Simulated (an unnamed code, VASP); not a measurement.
# Cross-check of GaAs between VASP and the unnamed code

Wanted: the spread between two codes on one cell, functional and k mesh. The cell is a member of a volume series, scaled by 1.015 from a relaxed one, so a pressure remains.

Calculated with the unnamed code; plane waves, with VASP 6.6.1 beside it; single point at PBEsol and single point at PBE.

## (1) The starting structure

The structure is cubic, space group F-43m (No. 216). Conventional cell: a = 5.688 Å, b = 5.688 Å, c = 5.688 Å, α = 90.00°, β = 90.00°, γ = 90.00°. Nearest to As lie 4 Ga at 2.46 Å. Nearest to Ga lie 4 As at 2.46 Å. Farther neighbours are not listed.

As a file:

```xyz
2
Lattice="0.0000 2.8439 2.8439 2.8439 0.0000 2.8439 2.8439 2.8439 0.0000" Properties=species:S:1:pos:R:3 pbc="T T T"
As    4.2659    4.2659    4.2659
Ga    0.0000    0.0000    0.0000
```

## (2) VASP: single point, PBEsol, volume scaled by 1.015

A single point gives forces, pressure and levels at one fixed geometry, so differences don't come from the geometry; what else differs is listed under the comparison.

Lines of VASP's logs that name or quote its potential files are left out.

The input asks for a relaxation, which ended at its first step since no free force or stress exceeded the threshold; so it serves as a single point.

File INCAR:

```
SYSTEM = GaAs
PREC = Accurate
ENCUT = 450
EDIFF = 1E-06
NELM = 100
ISMEAR = 0
SIGMA = 0.03
LREAL = .FALSE.
ALGO = Normal
GGA = PS
NBANDS = 15
LORBIT = 11
LWAVE = .FALSE.
LCHARG = .FALSE.
KPAR = 8
IBRION = 2
NSW = 30
ISIF = 4
EDIFFG = -0.01
```

File POSCAR:

```
GaAs
1.0
    0.0000000000      2.8439329391      2.8439329391
    2.8439329391      0.0000000000      2.8439329391
    2.8439329391      2.8439329391      0.0000000000
As Ga
1 1
Direct
    0.7500000000      0.7500000000      0.7500000000
    0.0000000000      0.0000000000      0.0000000000
```

File KPOINTS:

```
Automatic mesh
0
Gamma
6 6 6
0 0 0
```

The projector-augmented-wave data sets are As and Ga_d (PBE family, release 64).

Launch:

```bash
$ mpirun -np 8 vasp_std
```

Numbers of over 12 decimals in the logs are rounded to 6 here.

Output:

```text
[banner, memory and clock lines left out]
running    8 mpi-ranks, on    1 nodes
 distrk:  each k-point on    1 cores,    8 groups
 distr:  one band on    1 cores,    1 groups

 POSCAR found type information on POSCAR AsGa
 POSCAR found :  2 types and       2 ions
|                                                                             |
|           W    W    AA    RRRRR   N    N  II  N    N   GGGG   !!!           |
|           W    W   A  A   R    R  NN   N  II  NN   N  G    G  !!!           |
|           W    W  A    A  R    R  N N  N  II  N N  N  G       !!!           |
|           W WW W  AAAAAA  RRRRR   N  N N  II  N  N N  G  GGG   !            |
|           WW  WW  A    A  R   R   N   NN  II  N   NN  G    G                |
|           W    W  A    A  R    R  N    N  II  N    N   GGGG   !!!           |
|                                                                             |
|     For optimal performance we recommend to set                             |
|       NCORE = 2 up to number-of-cores-per-socket                            |
|     NCORE specifies how many cores store one orbital (NPAR=cpu/NCORE).      |
|     This setting can greatly improve the performance of VASP for DFT.       |
|     The default, NCORE=1 might be grossly inefficient on modern             |
|     multi-core architectures or massively parallel machines. Do your        |
|     Unfortunately you need to use the default for GW and RPA                |
|     calculations (for HF NCORE is supported but not extensively tested      |
|     yet).                                                                   |
|                                                                             |

|                                                                             |
|               ----> ADVICE to this user running VASP <----                  |
|                                                                             |
|     You enforced a specific xc type in the INCAR file but a different       |
|     [... a line on the potential file left out ...]
|     I HOPE YOU KNOW WHAT YOU ARE DOING!                                     |
|                                                                             |

 LDA part: xc-table for (Slater+PW92), standard interpolation
 POSCAR, INCAR and KPOINTS ok, starting setup
 FFT: planning ... GRIDC
 FFT: planning ... GRID_SOFT
 FFT: planning ... GRID
 WAVECAR not read
 entering main loop
       N       E                     dE             d eps       ncg     rms          rms(c)
DAV:   1     0.774871217874E+02    0.77487E+02   -0.83898E+03   496   0.149E+03
DAV:   2    -0.334753344034E+01   -0.80835E+02   -0.77709E+02   564   0.297E+02
DAV:   3    -0.917183443603E+01   -0.58243E+01   -0.58068E+01   571   0.657E+01
DAV:   4    -0.926232949226E+01   -0.90495E-01   -0.90484E-01   585   0.934E+00
DAV:   5    -0.926366839061E+01   -0.13389E-02   -0.13389E-02   585   0.986E-01    0.289E+00
DAV:   6    -0.909578494819E+01    0.16788E+00   -0.24192E-01   747   0.960E+00    0.170E+00
DAV:   7    -0.906474600186E+01    0.31039E-01   -0.60269E-02   712   0.211E+00    0.538E-01
DAV:   8    -0.906293256254E+01    0.18134E-02   -0.96134E-03   592   0.117E+00    0.973E-02
DAV:   9    -0.906311132046E+01   -0.17876E-03   -0.72291E-04   639   0.356E-01    0.435E-02
DAV:  10    -0.906314616060E+01   -0.34840E-04   -0.51492E-05   664   0.719E-02    0.236E-02
DAV:  11    -0.906316896970E+01   -0.22809E-04   -0.27313E-05   536   0.547E-02    0.247E-03
DAV:  12    -0.906316896737E+01    0.23338E-08   -0.87956E-07   471   0.149E-02
   1 F= -.90631690E+01 E0= -.90631690E+01  d E =-.906317E+01
 curvature:   0.00 expect dE= 0.000E+00 dE for cont linesearch  0.000E+00
 trial: gam= 0.00000 g(F)=  0.674E-47 g(S)=  0.559E-33 ort = 0.000E+00 (trialstep = 0.100E+01)
 search vector abs. value=  0.100E-09
 reached required accuracy - stopping structural energy minimisation
```

Parts of OUTCAR (step 2):

```text
ion  position               nearest neighbor table
   1  0.750  0.750  0.750-   2 2.46   2 2.46   2 2.46   2 2.46
   2  0.000  0.000  0.000-   1 2.46   1 2.46   1 2.46   1 2.46

  LATTYP: Found a face centered cubic cell.
 ALAT       =     5.6878658782

 Subroutine GETGRP returns: Found 24 space group operations
 (whereof 24 operations were pure point group operations)

The static configuration has the point symmetry T_d .

 Found     16 irreducible k-points:

   k-points           NKPTS =     16   k-points in BZ     NKDIM =     16   number of bands    NBANDS=     15

   dimension x,y,z NGX =    28 NGY =   28 NGZ =   28
   dimension x,y,z NGXF=    56 NGYF=   56 NGZF=   56

   ENCUT  =  450.0 eV  33.07 Ry    5.75 a.u.   6.96  6.96  6.96*2*pi/ulx,y,z

   NELECT =      18.0000    total number of electrons

 k-points in reciprocal lattice and weights: Automatic mesh
   0.00000000  0.00000000  0.00000000       0.005
   0.16666667  0.00000000  0.00000000       0.037
   0.33333333  0.00000000  0.00000000       0.037
   0.50000000  0.00000000  0.00000000       0.019
   0.16666667  0.16666667  0.00000000       0.028
   0.33333333  0.16666667  0.00000000       0.111
   0.50000000  0.16666667  0.00000000       0.111
  -0.33333333  0.16666667  0.00000000       0.111
  -0.16666667  0.16666667  0.00000000       0.056
[...]
-0.33333333  0.33333333  0.16666667       0.111
  -0.33333333  0.50000000  0.16666667       0.056

 average (electrostatic) potential at core
       1 -50.3477       2 -66.3753

 E-fermi :   3.7725

 k-point     1 :       0.0000    0.0000    0.0000
  band No.  band energies     occupation
    ...
      5     -11.0349      2.00000
      6      -8.9788      2.00000
      7       3.6461      2.00000
      8       3.6461      2.00000
      9       3.6461      2.00000
     10       3.9635      0.00000
     11       7.3232      0.00000
     12       7.3232      0.00000
     13       7.3232      0.00000
     14      10.9749      0.00000
    ...

 k-point     2 :       0.1667    0.0000    0.0000
  band No.  band energies     occupation
    ...
      5     -11.0351      2.00000
      6      -8.6651      2.00000
      7       0.9099      2.00000
      8       3.2717      2.00000
      9       3.2717      2.00000
     10       5.1476      0.00000
     11       7.8615      0.00000
     12       7.8615      0.00000
     13       8.2009      0.00000
     14      12.3497      0.00000
    ...

 k-point     3 :       0.3333    0.0000    0.0000
  band No.  band energies     occupation
    ...
      5     -11.0334      2.00000
      6      -7.8558      2.00000
      7      -1.7081      2.00000
      8       2.7347      2.00000
      9       2.7347      2.00000
     10       4.7358      0.00000
     11       8.2749      0.00000
     12       8.2749      0.00000
     13      10.7051      0.00000
     14      12.1852      0.00000
    ...

  Total       -0.2843989     -0.2843989     -0.2843989      0.0000000      0.0000000      0.0000000
  in kB       -9.9049082     -9.9049082     -9.9049082      0.0000000      0.0000000      0.0000000
  external PRESSURE =      -9.9049082 kB  Pullay stress =       0.0000000 kB

  energy-cutoff  :      450.00
  volume of cell :       46.00
      direct lattice vectors                 reciprocal lattice vectors
     0.000000000  2.843932939  2.843932939    -0.175812866  0.175812866  0.175812866
     2.843932939  0.000000000  2.843932939     0.175812866 -0.175812866  0.175812866
     2.843932939  2.843932939  0.000000000     0.175812866  0.175812866 -0.175812866

 POSITION                                       TOTAL-FORCE (eV/Angst)
 -----------------------------------------------------------------------------------
      4.26590      4.26590      4.26590         0.000000      0.000000     -0.000000
      0.00000      0.00000      0.00000        -0.000000     -0.000000      0.000000
 -----------------------------------------------------------------------------------
    total drift:                               -0.000001     -0.000001     -0.000000

  FREE ENERGIE OF THE ION-ELECTRON SYSTEM (eV)
  ---------------------------------------------------
  free  energy   TOTEN  =        -9.0631689674 eV

  energy  without entropy=       -9.0631689674  energy(sigma->0) =       -9.06316897

 reached required accuracy - stopping structural energy minimisation

 total charge
# of ion       s       p       d       tot
------------------------------------------
    1        1.210   1.583   0.030   2.823
    2        0.880   0.788   9.992  11.659
--------------------------------------------------
tot          2.090   2.370  10.021  14.482

[... 3 further parts left out ...]
```

CONTCAR:

```
GaAs
   1.00000000000000
     0.0000000000000000    2.8439329391000001    2.8439329391000001
     2.8439329391000001    0.0000000000000000    2.8439329391000001
     2.8439329391000001    2.8439329391000001    0.0000000000000000
  As              Ga
     1     1
Direct
     0.7500000000000000    0.7500000000000000    0.7500000000000000
     0.0000000000000000    0.0000000000000000    0.0000000000000000
```

The run keeps the 24 symmetry operations of its start, so it cannot find a distortion of lower symmetry.

## (3) the unnamed code: single point, PBEsol, volume scaled by 1.015

The unnamed code runs on its default PAW (the set named soft_2) files.

The same cell, functional, mesh and smearing now go to the unnamed code, which takes its cutoff from its data sets.

File input.yaml:

```yaml
crystal:
  lattice:
    - [0.0, 2.84393294, 2.84393294]
    - [2.84393294, 0.0, 2.84393294]
    - [2.84393294, 2.84393294, 0.0]
  atoms:
    - { symbol: As, position: [0.75, 0.75, 0.75] }
    - { symbol: Ga, position: [0.0, 0.0, 0.0] }
hamiltonian:
  xc: pbesol
  pseudopotentials: { kind: paw }
kpoints:
  mp_grid: { grid: [6, 6, 6] }
scf:
  occupations: { method: gaussian, width: 0.03 }
  n_extra_bands: 4
output:
  forces: true
  stress: true
  eigenvalues: true
```

Launch:

```bash
$ dft run input.yaml --threads 2 --pin off --max-ram 4608MiB --backend cpu --events-out ev --progress --plain --runs-dir out
```

Output:

```text
scf.n_extra_bands = 4 over 14 filled bands (N_el = 28.0): the run solves 18 bands
Engine: dft, aarch64-unknown-linux-gnu
Pseudopotentials: kind: paw
Pseudopotential: As, paw, valence charge 15, recommended cutoff 420 eV (normal), As.paw
Pseudopotential: Ga, paw, valence charge 13, recommended cutoff 420 eV (normal), Ga.paw
Functional definition: PBEsol
  exchange = pbesol_x
  correlation = pbesol_c
Crystal: 2 atoms, lattice volume = 46.003 Å³
Basis set: ecut = 420 eV, 893 PW (Γ), exchange–correlation on 54×54×54 points (8 copies of the dense FFT grid, shifted against one another)
Bands: 18, of which v1, the nominal top of the filled ones, is band 14 counted from 1 (13 counted from 0)
Symmetry: 24 space group operations
Space group: F-43m (ITA 216), of the structure as read, at distance tolerance 3.6e-5 Å
k-points: 16 of 216 (time reversal used)
Non-local potential: As, projectors of the file, l = 0: 2, l = 1: 2, l = 2: 3, l = 3: 1
Non-local potential: Ga, projectors of the file, l = 0: 2, l = 1: 2, l = 2: 3, l = 3: 1
PAW form: soft (Blöchl's): semilocal exchange-correlation on the pseudo side does not see the compensation charge
PAW frozen core: As, regenerated for the run's functional, and the local potential with it (the file was generated under x = pbe(κ = 0.804, μ = 0.219515), c = pbe(β = 0.066725))
PAW frozen core: Ga, regenerated for the run's functional, and the local potential with it (the file was generated under x = pbe(κ = 0.804, μ = 0.219515), c = pbe(β = 0.066725))
PAW one-centre angular grid: As, 590 points (default); XC on 64 Gauss nodes
PAW one-centre angular grid: Ga, 590 points (default); XC on 64 Gauss nodes
Initial density: superposition of atomic densities (neutral atoms: chi_scale 0, normalization atom), corrected by the library's trained network
Initial wavefunctions: pseudopotential atomic-orbital guess
Functional: x = pbesol(κ = 0.804, μ = 0.123457), c = pbesol(β = 0.046)
SCF iter   1: F=—  HF=-8556.833787 eV  |F-HF|=—  |Δ(HF+E_count)|=         —  Δρ=2.79e-3  dr2=6.08e-3  ethr=1.77e-3  ⟨swp⟩=5.9  Hψ=1356  notcnv=0
preconditioner: auto → none  [insulator: Δε(μ)=0.295 eV  Ē_g=15.312 eV  σ=0.030 eV  W_gap=1.00  n_scr=14 (ndim 8)  ℏωp=23.2 eV  f_vac=0.095  D(μ)=0.00/eV (n_scr^D=0)  ε∞_Penn≈3.3]
SCF iter   2: F=—  HF=-8556.831142 eV  |F-HF|=—  |Δ(HF+E_count)|=   2.65e-3  Δρ=9.79e-4  dr2=4.62e-4  ethr=2.17e-5  ⟨swp⟩=2.2  Hψ=584  notcnv=0
SCF iter   3: F=—  HF=-8556.831179 eV  |F-HF|=—  |Δ(HF+E_count)|=   3.69e-5  Δρ=3.80e-4  dr2=7.08e-5  ethr=1.65e-6  ⟨swp⟩=2.0  Hψ=432  notcnv=0
SCF iter   4: F=—  HF=-8556.831175 eV  |F-HF|=—  |Δ(HF+E_count)|=   3.44e-6  Δρ=1.81e-4  dr2=1.01e-5  ethr=2.53e-7  ⟨swp⟩=2.0  Hψ=432  notcnv=0
SCF iter   5: F=—  HF=-8556.831180 eV  |F-HF|=—  |Δ(HF+E_count)|=   5.16e-6  Δρ=3.48e-5  dr2=3.09e-7  ethr=3.59e-8  ⟨swp⟩=2.0  Hψ=432  notcnv=0
SCF iter   6: F=-8556.831181 eV  HF=-8556.831181 eV  |F-HF|=1.04e-9  |Δ(HF+E_count)|=   3.42e-7  Δρ=2.20e-6  dr2=1.57e-9  ethr=3.57e-10  ⟨swp⟩=5.0  Hψ=1150  notcnv=0
SCF 1 converged in 6 iterations: F = -8556.831181 eV  dr2 = 1.57e-9
  greatest PAW one-centre occupation: 0.999 electrons in one spin orbital (limit 2), on the As atom at site 0 (counted from 0), in its partial waves of l = 2
SCF converged after 6 iterations
Free energy (F): -8556.831181 eV
Harris-Foulkes:  -8556.831181 eV  (|F-HF|=1.04e-9)
Internal energy: -8556.831181 eV  (E = F + TS)
E sigma→0 (E₀):  -8556.831181 eV
Fermi energy:    7.970490 eV
--- Per-component energies (eV) ---
  E_band       = -321.829526
  E_kinetic    = 218.993305
  E_local      = -3945.479422  (includes V_loc(G=0)·N_el)
  E_nonlocal   = -242.169846
  E_hartree    = 1982.445623
  E_xc         = -146.952520
  E_vxc        = -137.061171  (∫ρ·V_xc dr)
  E_paw        = -3742.980556  (= ΣΔE_a)
  E_vpaw       = -181.005719  (= ΣTr[D̂ρ^β])
  E_aug_tail   = -0.000106  (compensation charges beyond the density's cutoff)
  E_ewald      = -2682.517065
  E_core_change = 1.829407  (= ΣΔE_core)
  E_smearing   = -0.000000  (= −TS)
  E_closure    = -0.000000  (closes the sum)
  Σ components = -8556.831181   (vs F -8556.831181, Δ=0.00e0)
--- Forces (eV/Å), atoms counted from 1 ---
  atom   1  As     0.00000000    -0.00000000     0.00000000
  atom   2  Ga    -0.00000000     0.00000000     0.00000000
  max |Σ_I F_I| component: 2.50e-16 eV/Å
--- Stress (GPa, compression-positive) ---
       -1.054360       0.000000      -0.000000
       -0.000000      -1.054360       0.000000
       -0.000000       0.000000      -1.054360
  P = ⅓ Tr σ = -1.0544 GPa (-10.544 kbar)
--- Band table (eV; the first three rows and the last of 16) ---
  k-point 0: bands = [... 10 lower, -4.8083, 7.8163, 7.8163, 7.8163, 8.1215, 11.5043, 11.5043, 11.5043]
  k-point 1: bands = [... 10 lower, -4.4953, 5.0807, 7.4433, 7.4433, 9.3150, 12.0415, 12.0415, 12.3731]
  k-point 2: bands = [... 10 lower, -3.6883, 2.4685, 6.9075, 6.9075, 8.9068, 12.4548, 12.4548, 14.8715]
  k-point 15: bands = [... 10 lower, -2.3325, 1.1892, 4.5194, 4.6613, 10.9972, 11.1791, 14.7867, 15.0942]
```

Run time: 1 s. Hardware: 2 threads of Arm Neoverse V1, shared host; peak memory 0.3 GiB.

The run ends at a pressure of -1.05 GPa.

## (4) Side by side

Known differences besides the potentials themselves: the data sets hold 28 valence electrons in the unnamed code (default PAW (the set named soft_2) files) and 18 in VASP; the cutoff is 420 eV in the unnamed code and 450 eV in VASP; the unnamed code makes its cores anew for this functional, VASP keeps those of its PBE data sets; VASP leaves aspherical gradient terms in its spheres out (LASPH is not set), the unnamed code keeps them. Total energies have different zeros and are not compared.

The two programs side by side:

```
              quantity  unnamed  VASP  difference
        pressure (GPa)   -1.05  -0.99       -0.06
gap on the k mesh (eV)   0.305  0.317      -0.012
```

A gap on the mesh is an upper bound, since the band edges may lie between its points. The unnamed code's pressure holds a Pulay correction of 0.03 GPa; VASP's holds none.

## (5) VASP: single point, PBE, volume scaled by 0.985

A single point gives forces, pressure and levels at one fixed geometry, so differences don't come from the geometry; what else differs is listed under the comparison. The cell compared in this pair holds 46.74 Å³, against 46.00 Å³ for the pair before.

The input asks for a relaxation, which ended at its first step since no free force or stress exceeded the threshold; so it serves as a single point.

INCAR, as its differences from that of step 2:

```diff
@@ -9,3 +9,3 @@
 ALGO = Normal
-GGA = PS
+GGA = PE
 NBANDS = 15
```

File POSCAR:

```
GaAs
1.0
    0.0000000000      2.8590256276      2.8590256276
    2.8590256276      0.0000000000      2.8590256276
    2.8590256276      2.8590256276      0.0000000000
As Ga
1 1
Direct
    0.7500000000      0.7500000000      0.7500000000
    0.0000000000      0.0000000000      0.0000000000
```

KPOINTS is that of step 2.

Launch:

```bash
$ mpirun -np 8 vasp_std
```

Output:

```text
[banner, memory and clock lines left out]
running    8 mpi-ranks, on    1 nodes
[...]
[... a notice as in an earlier step ...]

 LDA part: xc-table for (Slater+PW92), standard interpolation
 POSCAR, INCAR and KPOINTS ok, starting setup
[...]
entering main loop
       N       E                     dE             d eps       ncg     rms          rms(c)
DAV:   1     0.774085459446E+02    0.77409E+02   -0.83198E+03   496   0.147E+03
DAV:   2    -0.214309108774E+01   -0.79552E+02   -0.76055E+02   508   0.305E+02
DAV:   3    -0.830386179623E+01   -0.61608E+01   -0.61300E+01   585   0.672E+01
DAV:   4    -0.840415236956E+01   -0.10029E+00   -0.10027E+00   565   0.930E+00
[...]
DAV:  10    -0.824483370901E+01   -0.72312E-04   -0.73077E-05   615   0.843E-02    0.287E-02
DAV:  11    -0.824488981854E+01   -0.56110E-04   -0.81812E-05   529   0.704E-02    0.356E-03
DAV:  12    -0.824489011216E+01   -0.29363E-06   -0.12829E-06   530   0.159E-02
   1 F= -.82448901E+01 E0= -.82448901E+01  d E =-.824489E+01
[...]
reached required accuracy - stopping structural energy minimisation
```

From OUTCAR (step 5):

```text
  Total        0.2778317      0.2778317      0.2778317      0.0000000      0.0000000     -0.0000000
  in kB        9.5237559      9.5237559      9.5237559      0.0000000      0.0000000     -0.0000000
  external PRESSURE =       9.5237559 kB  Pullay stress =       0.0000000 kB

 POSITION                                       TOTAL-FORCE (eV/Angst)
 -----------------------------------------------------------------------------------
      4.28854      4.28854      4.28854         0.000000      0.000000     -0.000000
      0.00000      0.00000      0.00000        -0.000000     -0.000000      0.000000
 -----------------------------------------------------------------------------------
    total drift:                               -0.000003     -0.000003     -0.000003

  FREE ENERGIE OF THE ION-ELECTRON SYSTEM (eV)
  ---------------------------------------------------
  free  energy   TOTEN  =        -8.2448901122 eV

  energy  without entropy=       -8.2448901122  energy(sigma->0) =       -8.24489011

[... 2 parts as in an earlier step ...]

[... 2 further parts left out ...]
[key lines of the parts left out:]
E-fermi :   3.7677
```

(Continued in part 2 of 2.)

[Lines on the potential files, build, host, timing and source positions are cut from VASP's logs without a mark.]

[Logs are printed without paths, hosts, clocks, repeated set-up lines and the standing remarks that a program may print on its own settings, such as how far it seeks lower states.]

[Hosts, paths, dates, database ids (printed as entryN), source tags and the programs' standing remarks are cut or masked in the printed files.]
